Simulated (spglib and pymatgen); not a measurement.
```yaml
crystal:
  lattice:
    - [2.69399, -6.39411, 0.00000]
    - [2.69399, 6.39411, 0.00000]
    - [0.00000, 0.00000, 4.89468]
  atoms:
    - { symbol: Ba, position: [0.86697, 0.13303, 0.25000] }
    - { symbol: Ba, position: [0.13303, 0.86697, 0.75000] }
    - { symbol: Pb, position: [0.57703, 0.42297, 0.25000] }
    - { symbol: Pb, position: [0.42297, 0.57703, 0.75000] }
```

Task: Write the same structure as an XYZ file.

Result: 
```xyz
4
Lattice="2.6940 -6.3941 0.0000 2.6940 6.3941 0.0000 0.0000 0.0000 4.8947" Properties=species:S:1:pos:R:3 pbc="T T T"
Ba     2.6940    -4.6929     1.2237
Ba     2.6940     4.6929     3.6710
Pb     2.6940    -0.9851     1.2237
Pb     2.6940     0.9851     3.6710
```

Structure: Materials Project mp-20136, relaxed with DFT. (spglib and pymatgen; tolerance 0.01 Å.)
